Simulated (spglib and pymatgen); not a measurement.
```
CELL_PARAMETERS angstrom
      6.58595     0.00000     0.00000
      0.00000     3.75142     0.00000
      0.00000     0.00000     7.62525
ATOMIC_POSITIONS crystal
  Hf 0.03263 0.75000 0.82456
  Hf 0.96737 0.25000 0.17544
  Hf 0.46737 0.25000 0.32456
  Hf 0.53263 0.75000 0.67544
  Mn 0.36564 0.25000 0.94112
  Mn 0.63436 0.75000 0.05888
  Mn 0.13436 0.75000 0.44112
  Mn 0.86564 0.25000 0.55888
  Si 0.76088 0.75000 0.37235
  Si 0.23912 0.25000 0.62765
  Si 0.73912 0.25000 0.87235
  Si 0.26088 0.75000 0.12765
```

Problem. Convert this structure to an XYZ file.

Solution. 
```xyz
12
Lattice="6.5860 0.0000 0.0000 0.0000 3.7514 0.0000 0.0000 0.0000 7.6253" Properties=species:S:1:pos:R:3 pbc="T T T"
Hf     0.2149     2.8136     6.2875
Hf     6.3711     0.9379     1.3378
Hf     3.0781     0.9379     2.4749
Hf     3.5079     2.8136     5.1504
Mn     2.4081     0.9379     7.1763
Mn     4.1779     2.8136     0.4490
Mn     0.8849     2.8136     3.3637
Mn     5.7011     0.9379     4.2616
Si     5.0111     2.8136     2.8393
Si     1.5748     0.9379     4.7860
Si     4.8678     0.9379     6.6519
Si     1.7181     2.8136     0.9734
```

Structure: Materials Project mp-20192, relaxed with DFT. By spglib and pymatgen, symprec 0.01 Å.
